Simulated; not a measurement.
**Sc(1−x)Al(x)N (rocksalt type start): ordered cells across the composition range**

Aim: how do volume, mixing energy and zone-centre response change with x in Sc(1−x)Al(x)N (rocksalt type start)?

Method: DFT LDA, scalar-relativistic, plane waves, PAW; PAW set soft_1.

This is a report of a sequence of runs, with most program output left out.

The structure was built from a prototype and need not be the compound's stable phase.

**1. The structure**

Symmetry: Fm-3m, No. 225, cubic system. Conventional cell: a = 4.050 Å, b = 4.050 Å, c = 4.050 Å, α = 90.00°, β = 90.00°, γ = 90.00°. Nearest to N lie 6 Al at 2.02 Å. Nearest to Al lie 6 N at 2.02 Å. Farther neighbours and most contacts between anions are not listed.

As a file:

```
N Al
1.0
     4.05000    0.00000    0.00000
     0.00000    4.05000    0.00000
     0.00000    0.00000    4.05000
N Al
4 4
Direct
  0.50000 0.50000 0.50000
  0.00000 0.00000 0.50000
  0.00000 0.50000 0.00000
  0.50000 0.00000 0.00000
  0.00000 0.00000 0.00000
  0.50000 0.50000 0.00000
  0.50000 0.00000 0.50000
  0.00000 0.50000 0.50000
```

**2. First relaxation: x = 1**

The cell for x = 1 and its atoms are relaxed from a typed start.

input.yaml reads:

```yaml
crystal:
  lattice:
    - [4.05, 0.0, 0.0]
    - [0.0, 4.05, 0.0]
    - [0.0, 0.0, 4.05]
  atoms:
    - { symbol: "N", position: [0.5, 0.5, 0.5] }
    - { symbol: "N", position: [0.0, 0.0, 0.5] }
    - { symbol: "N", position: [0.0, 0.5, 0.0] }
    - { symbol: "N", position: [0.5, 0.0, 0.0] }
    - { symbol: Al, position: [0.0, 0.0, 0.0] }
    - { symbol: Al, position: [0.5, 0.5, 0.0] }
    - { symbol: Al, position: [0.5, 0.0, 0.5] }
    - { symbol: Al, position: [0.0, 0.5, 0.5] }
kpoints:
  mp_grid: { grid: [6, 6, 6] }
hamiltonian:
  xc: lda
  pseudopotentials: { kind: paw, paw: { folder: soft_1 }, xc_functional: pbe }
scf:
  occupations: { method: gaussian, width: 0.02 }
output:
  forces: true
  stress: true
  eigenvalues: true
relax:
  adjacent_minimum: "off"
  f_tol: 0.004
  max_steps: 80
  cell: { stress_tol: 0.04 }
```

The run is started by

```bash
> dft run input.yaml --threads 4 --pin off --max-ram 16384MiB --backend cpu --events-out ev --progress --plain --runs-dir out
```

Elapsed: 4.2 s, on 4 threads of Arm Neoverse V1, shared host; peak memory 0.34 GiB.

The steps of the relaxation:

| step | energy less that of the first step (eV) | largest force component (eV/Å) | pressure (GPa) | volume (Å³) |
| --- | --- | --- | --- | --- |
| 1 | 0.0000 | 0.0000 | -7.73 | 66.43 |
| 2 | -0.0368 | 0.0000 | -4.11 | 65.50 |
| 3 | -0.0522 | 0.0000 | 0.18 | 64.48 |
| 4 | -0.0522 | 0.0000 | 0.00 | 64.52 |
| 5* | -0.0481 | 0.0000 | -0.13 | 64.52 |
| 6 | -0.0482 | 0.0000 | 0.00 | 64.49 |
| 7* | -0.0480 | 0.0000 | 0.00 | 64.49 |

Relaxation steps marked * repeat the geometry before them on a plane-wave basis chosen anew for their cell, so energy and pressure can jump there.

The run keeps the 192 symmetry operations that it works with, so distortions that break them were not tested.

| conventional cell, symmetrised | before | after | change |
| --- | --- | --- | --- |
| a (Å) | 4.050 | 4.010 | -1.0 % |
| b (Å) | 4.050 | 4.010 | -1.0 % |
| c (Å) | 4.050 | 4.010 | -1.0 % |
| volume (Å³/atom) | 8.30 | 8.06 | -2.9 % |

Final coordinates:

```cif
data_structure
_symmetry_space_group_name_H-M 'P 1'
_symmetry_Int_Tables_number 1
_cell_length_a 4.0102
_cell_length_b 4.0102
_cell_length_c 4.0102
_cell_angle_alpha 90.000
_cell_angle_beta 90.000
_cell_angle_gamma 90.000
_cell_volume 64.49
loop_
_atom_site_label
_atom_site_type_symbol
_atom_site_fract_x
_atom_site_fract_y
_atom_site_fract_z
_atom_site_occupancy
N1 N 0.50000 0.50000 0.50000 1
N2 N 0.00000 0.00000 0.50000 1
N3 N 0.00000 0.50000 0.00000 1
N4 N 0.50000 0.00000 0.00000 1
Al5 Al 0.00000 0.00000 0.00000 1
Al6 Al 0.50000 0.50000 0.00000 1
Al7 Al 0.50000 0.00000 0.50000 1
Al8 Al 0.00000 0.50000 0.50000 1
```

This step gave:

| Item | Value |
| --- | --- |
| pressure | -0.002018 GPa |
| gap on the k-mesh | 4.711 eV |
| volume per atom | 8.062 Å³ |

The relaxation ends at 8.06 Å³/atom.

The cell shrank by 2.9 % in volume.

**3. Relaxation of a member: x = 1**

The relaxation for x = 1 is finished with tight tolerances.

input.yaml, the sections that differ from step 2:

```yaml
crystal:
  lattice:
    - [4.0102252509, 0.0, 0.0]
    - [0.0, 4.0102252509, 0.0]
    - [0.0, 0.0, 4.0102252509]
  atoms:
    - { symbol: "N", position: [0.5, 0.5, 0.5] }
    - { symbol: "N", position: [0.0, 0.0, 0.5] }
    - { symbol: "N", position: [0.0, 0.5, 0.0] }
    - { symbol: "N", position: [0.5, 0.0, 0.0] }
    - { symbol: Al, position: [0.0, 0.0, 0.0] }
    - { symbol: Al, position: [0.5, 0.5, 0.0] }
    - { symbol: Al, position: [0.5, 0.0, 0.5] }
    - { symbol: Al, position: [0.0, 0.5, 0.5] }
scf:
  occupations: { method: fixed }
relax:
  adjacent_minimum: "off"
  f_tol: 0.001
  max_steps: 60
  cell: { stress_tol: 0.01 }
# kpoints, hamiltonian, output: as in step 2
```

Wall time 1.4 s (4 threads); peak memory 0.33 GiB.

Little changed from the start: no atom moved by 0.005 Å and no cell edge by 0.1 %.

The forces vanish by symmetry.

**4. Modes of this member: x = 1**

The zone-centre modes follow for x = 1, with the response to a field. This cell is a multiple of the primitive cell of the parent lattice, whose zone-edge modes fold onto its centre.

input.yaml, as its differences from that of step 3:

```diff
@@ -22,9 +22,6 @@
 output:
-  forces: true
-  stress: true
   eigenvalues: true
-relax:
-  adjacent_minimum: "off"
-  f_tol: 0.001
-  max_steps: 60
-  cell: { stress_tol: 0.01 }
+phonons:
+  method: dfpt
+  dielectric: true
+  rigid_motions: translations
```

The job ended after 17 s (4 threads; peak memory 0.56 GiB).

Numbers from this step:

```yaml
sum_rule_residual_before_enforcement: 2.79e-5 eV/Å²
miss_of_the_charge_sum_rule: 0.002509 e
estimated_error_of_the_dielectric_tensor: 0.01457
estimated_error_of_the_born_charges: 0.01029 e
mean_high_frequency_dielectric_constant: 5.038
largest_born_charge_third_of_the_trace: -2.954 e
mean_static_dielectric_constant: 17.67
top_of_the_zone_centre_spectrum_with_the_field: 895.4 cm⁻¹
highest_mode_at_the_zone_centre_of_this_cell_no_lo_to_term: 731.5 cm⁻¹
lowest_mode_at_the_zone_centre_of_this_cell_translations_apart: 334.3 cm⁻¹
```

Without the LO-TO term. Patterns of degenerate modes are one choice out of their space. Modes at Γ, with each element's share of the kinetic energy:

| mode | frequency (cm⁻¹) | N % | Al % |
| --- | --- | --- | --- |
| 1 | 0.0 | 34 | 66 |
| 2 | 0.0 | 34 | 66 |
| 3 | 0.0 | 34 | 66 |
| 4 | 334.3 | 8 | 92 |
| 5 | 334.3 | 8 | 92 |
| 6 | 334.3 | 8 | 92 |
| 7 | 334.3 | 8 | 92 |
| 8 | 334.3 | 8 | 92 |
| 9 | 334.3 | 8 | 92 |
| 10 | 476.2 | 0 | 100 |
| 11 | 476.2 | 0 | 100 |
| 12 | 476.2 | 0 | 100 |
| 13 | 478.1 | 66 | 34 |
| 14 | 478.1 | 66 | 34 |
| 15 | 478.1 | 66 | 34 |
| 16 | 581.3 | 92 | 8 |
| 17 | 581.3 | 92 | 8 |
| 18 | 581.3 | 92 | 8 |
| 19 | 581.3 | 92 | 8 |
| 20 | 581.3 | 92 | 8 |
| 21 | 581.3 | 92 | 8 |
| 22 | 731.5 | 100 | 0 |
| 23 | 731.5 | 100 | 0 |
| 24 | 731.5 | 100 | 0 |

Displacements in mode 6 (334.3 cm⁻¹), the largest set to 1:
```
N1   0.00 -0.41  0.18
N2  -0.17 -0.29 -0.18
N3   0.17  0.41 -0.36
N4   0.00  0.29  0.36
Al5  0.00  1.00 -0.44
Al6  0.41  0.71  0.44
Al7 -0.41 -1.00  0.87
Al8  0.00 -0.71 -0.87
```

Displacements in mode 23 (731.5 cm⁻¹), the largest set to 1:
```
N1   0.00  0.42 -1.00
N2   0.00 -0.42 -1.00
N3   0.00  0.42  1.00
N4   0.00 -0.42  1.00
Al5  0.00 -0.01  0.02
Al6  0.00  0.01  0.02
Al7  0.00 -0.01 -0.02
Al8  0.00  0.01 -0.02
```

Levels of the cell without the LO-TO term. Lines of the infrared spectrum (strongest = 100):

```
position (cm⁻¹)  relative intensity
            334                 0.0
            476                 0.0
            478                 100
            581                 0.0
            732                 0.0
```

Without the field, and with the three translations set apart, the lowest mode of the cell is real, 334 cm⁻¹, and the highest lies at 731.5 cm⁻¹.

**5. First relaxation: x = 0.25**

The cell for x = 0.25 and its atoms are relaxed from a typed start.

System of this step: Sc3AlN4. The structure is cubic, space group Pm-3m (No. 221). Conventional cell: a = 4.388 Å, b = 4.388 Å, c = 4.388 Å, α = 90.00°, β = 90.00°, γ = 90.00°. Nearest to N lie 6 Sc at 2.19 Å. Nearest to N lie 4 Sc at 2.19 Å and 2 Al at 2.19 Å. Nearest to Al lie 6 N at 2.19 Å. Nearest to Sc lie 6 N at 2.19 Å. Farther neighbours and most contacts between anions are not listed.

input.yaml reads:

```yaml
crystal:
  lattice:
    - [4.3875, 0.0, 0.0]
    - [0.0, 4.3875, 0.0]
    - [0.0, 0.0, 4.3875]
  atoms:
    - { symbol: "N", position: [0.5, 0.5, 0.5] }
    - { symbol: "N", position: [0.0, 0.0, 0.5] }
    - { symbol: "N", position: [0.0, 0.5, 0.0] }
    - { symbol: "N", position: [0.5, 0.0, 0.0] }
    - { symbol: Al, position: [0.0, 0.0, 0.0] }
    - { symbol: Sc, position: [0.5, 0.5, 0.0] }
    - { symbol: Sc, position: [0.5, 0.0, 0.5] }
    - { symbol: Sc, position: [0.0, 0.5, 0.5] }
kpoints:
  mp_grid: { grid: [6, 6, 6] }
hamiltonian:
  xc: lda
  pseudopotentials: { kind: paw, paw: { folder: soft_1 }, xc_functional: pbe }
scf:
  occupations: { method: gaussian, width: 0.02 }
output:
  forces: true
  stress: true
  eigenvalues: true
relax:
  adjacent_minimum: "off"
  f_tol: 0.004
  max_steps: 80
  cell: { stress_tol: 0.04 }
```

Run time: 7.2 s. Hardware: 4 threads; peak memory 0.42 GiB.

Relaxation path:

```
step  energy less that of the first step (eV)  largest force component (eV/Å)  pressure (GPa)  volume (Å³)
   1                                   0.0000                          0.0000           -5.48        84.46
   2                                  -0.0395                          0.0000           -0.43        82.57
   3                                  -0.0401                          0.0000            0.01        82.41
  4*                                  -0.0363                          0.0000           -0.06        82.41
   5                                  -0.0364                          0.0000            0.00        82.39
  6*                                  -0.0364                          0.0000            0.00        82.39
```

Relaxation steps marked * repeat the geometry before them on a plane-wave basis chosen anew for their cell, so energy and pressure can jump there.

Forces are held to the 48 operations that the run works with; a distortion that breaks them can't arise in this run.

```csv
"conventional cell, symmetrised",before,after,change
a (Å),4.388,4.351,-0.8 %
b (Å),4.388,4.351,-0.8 %
c (Å),4.388,4.351,-0.8 %
volume (Å³/atom),10.56,10.30,-2.5 %
```

Final coordinates:

```xyz
8
Lattice="4.3513 0.0000 0.0000 0.0000 4.3513 0.0000 0.0000 0.0000 4.3513" Properties=species:S:1:pos:R:3 pbc="T T T"
N     2.1757    2.1757    2.1757
N     0.0000    0.0000    2.1757
N     0.0000    2.1757    0.0000
N     2.1757    0.0000    0.0000
Al    0.0000    0.0000    0.0000
Sc    2.1757    2.1757    0.0000
Sc    2.1757    0.0000    2.1757
Sc    0.0000    2.1757    2.1757
```

The relaxation ends at 10.30 Å³/atom.

**6. A member of the series: x = 0.25**

The relaxation for x = 0.25 is finished with tight tolerances.

input.yaml, as its differences from that of step 5:

```diff
@@ -2,5 +2,5 @@
   lattice:
-    - [4.3875, 0.0, 0.0]
-    - [0.0, 4.3875, 0.0]
-    - [0.0, 0.0, 4.3875]
+    - [4.3513067737, 0.0, 0.0]
+    - [0.0, 4.3513067737, 0.0]
+    - [0.0, 0.0, 4.3513067737]
   atoms:
@@ -27,4 +27,4 @@
   adjacent_minimum: "off"
-  f_tol: 0.004
-  max_steps: 80
-  cell: { stress_tol: 0.04 }
+  f_tol: 0.001
+  max_steps: 60
+  cell: { stress_tol: 0.01 }
```

It took 2.7 s on 4 threads; peak memory 0.41 GiB; 9.6 s of CPU time.

Little changed from the start: no atom moved by 0.005 Å and no cell edge by 0.1 %.

The forces vanish by symmetry.

**7. Modes of this member: x = 0.25**

The zone-centre modes follow for x = 0.25, with the response to a field. This cell is a multiple of the primitive cell of the parent lattice, whose zone-edge modes fold onto its centre.

input.yaml, as its differences from that of step 6:

```diff
@@ -22,9 +22,6 @@
 output:
-  forces: true
-  stress: true
   eigenvalues: true
-relax:
-  adjacent_minimum: "off"
-  f_tol: 0.001
-  max_steps: 60
-  cell: { stress_tol: 0.01 }
+phonons:
+  method: dfpt
+  dielectric: true
+  rigid_motions: translations
```

Wall time 82 s (4 threads); peak memory 1.3 GiB.

Without the LO-TO term. Patterns of degenerate modes are one choice out of their space. The modes at Γ (shares of kinetic energy by element, %) (negative means imaginary):

```csv
mode,frequency (cm⁻¹),symmetry,N %,Al %,Sc %
1,-17.6,T1u,52,46,1
2,-17.6,T1u,52,46,1
3,-17.6,T1u,52,46,1
4,0.0,acoustic,26,12,62
5,0.0,acoustic,26,12,62
6,0.0,acoustic,26,12,62
7,250.6,T2u,1,0,99
8,250.6,T2u,1,0,99
9,250.6,T2u,1,0,99
10,281.1,T1u,36,19,44
11,281.1,T1u,36,19,44
12,281.1,T1u,36,19,44
13,344.0,T1u,79,17,4
14,344.0,T1u,79,17,4
15,344.0,T1u,79,17,4
16,379.2,T1u,9,3,88
17,379.2,T1u,9,3,88
18,379.2,T1u,9,3,88
19,432.4,T2u,99,0,1
20,432.4,T2u,99,0,1
21,432.4,T2u,99,0,1
22,572.6,T1u,98,2,0
23,572.6,T1u,98,2,0
24,572.6,T1u,98,2,0
```

Displacements in mode 1 (-17.6 cm⁻¹), the largest set to 1:
```
N1   0.00  0.00 -0.11
N2   0.00  0.00  1.00
N3   0.00 -0.02  0.10
N4  -0.03  0.00  0.10
Al5  0.02  0.01 -0.69
Sc6  0.00  0.00  0.09
Sc7  0.00  0.00 -0.01
Sc8  0.00  0.00 -0.01
```

Displacements in mode 18 (379.2 cm⁻¹), the largest set to 1:
```
N1   0.00 -0.25  0.65
N2   0.00 -0.18  0.13
N3   0.00 -0.05  0.47
N4   0.00 -0.18  0.47
Al5  0.00 -0.15  0.39
Sc6  0.00  0.35  1.00
Sc7  0.00 -0.39 -0.88
Sc8  0.00  0.35 -0.88
```

Levels of the cell without the LO-TO term. Lines of the infrared spectrum (strongest = 100):

```
position (cm⁻¹)  label  relative intensity
            251    T2u                 0.0
            281    T1u                  92
            344    T1u                 100
            379    T1u                  25
            432    T2u                 0.0
            573    T1u                 8.9
```

Without the field, and with the three translations set apart, the lowest mode of the cell is imaginary, 17.6i cm⁻¹, so the energy falls along it, and the highest lies at 572.6 cm⁻¹.

The log warns of the k mesh: “the force constants stand on the 6×6×6 k-mesh, whose period is 9.28 times the interband length at k = (0.0000, 0.0000, 0.0000), direct gap 0.204 eV, under 14: take them and everything formed from them as unconverged”. So the frequencies of this run count as unconverged too.

**8. First relaxation: x = 0.75**

The cell for x = 0.75 and its atoms are relaxed from a typed start.

System of this step: ScAl3N4. It takes space group Pm-3m (No. 221, cubic). Conventional cell: a = 4.163 Å, b = 4.163 Å, c = 4.163 Å, α = 90.00°, β = 90.00°, γ = 90.00°. Nearest to N lie 4 Al at 2.08 Å and 2 Sc at 2.08 Å. Nearest to N lie 6 Al at 2.08 Å. Nearest to Al lie 6 N at 2.08 Å. Nearest to Sc lie 6 N at 2.08 Å. Farther neighbours and most contacts between anions are not listed.

input.yaml, the sections that differ from step 7:

```yaml
crystal:
  lattice:
    - [4.1625, 0.0, 0.0]
    - [0.0, 4.1625, 0.0]
    - [0.0, 0.0, 4.1625]
  atoms:
    - { symbol: "N", position: [0.5, 0.5, 0.5] }
    - { symbol: "N", position: [0.0, 0.0, 0.5] }
    - { symbol: "N", position: [0.0, 0.5, 0.0] }
    - { symbol: "N", position: [0.5, 0.0, 0.0] }
    - { symbol: Al, position: [0.0, 0.0, 0.0] }
    - { symbol: Al, position: [0.5, 0.5, 0.0] }
    - { symbol: Al, position: [0.5, 0.0, 0.5] }
    - { symbol: Sc, position: [0.0, 0.5, 0.5] }
output:
  forces: true
  stress: true
  eigenvalues: true
relax:
  adjacent_minimum: "off"
  f_tol: 0.004
  max_steps: 80
  cell: { stress_tol: 0.04 }
# kpoints, hamiltonian, scf: as in step 7
# phonons: removed
```

The job ended after 3.5 s (4 threads; peak memory 0.39 GiB; 12 s of CPU time).

The steps of the relaxation:

| step | energy less that of the first step (eV) | largest force component (eV/Å) | pressure (GPa) | volume (Å³) |
| --- | --- | --- | --- | --- |
| 1 | 0.0000 | 0.0000 | -2.34 | 72.12 |
| 2 | -0.0050 | 0.0000 | -0.93 | 71.72 |
| 3 | -0.0064 | 0.0000 | 0.01 | 71.46 |
| 4* | -0.0049 | 0.0000 | -0.03 | 71.46 |

Relaxation steps marked * repeat the geometry before them on a plane-wave basis chosen anew for their cell, so energy and pressure can jump there.

Forces are held to the 48 operations that the run works with; a distortion that breaks them can't arise in this run.

```
conventional cell, symmetrised  before  after  change
                         a (Å)   4.163  4.150  -0.3 %
                         b (Å)   4.163  4.150  -0.3 %
                         c (Å)   4.163  4.150  -0.3 %
              volume (Å³/atom)    9.02   8.93  -0.9 %
```

The relaxed structure:

```
N Al Sc
1.0
     4.14972    0.00000    0.00000
     0.00000    4.14972    0.00000
     0.00000    0.00000    4.14972
N Al Sc
4 3 1
Direct
  0.50000 0.50000 0.50000
  0.00000 0.00000 0.50000
  0.00000 0.50000 0.00000
  0.50000 0.00000 0.00000
  0.00000 0.00000 0.00000
  0.50000 0.50000 0.00000
  0.50000 0.00000 0.50000
  0.00000 0.50000 0.50000
```

The relaxation ends at 8.93 Å³/atom.

[end of part 1 of 2]

[Logs are printed without paths, hosts, clocks, repeated set-up lines and the standing remarks that a program may print on its own settings, such as how far it seeks lower states.]

[Hosts, paths, dates, database ids (printed as entryN), source tags and the programs' standing remarks are cut or masked in the printed files.]
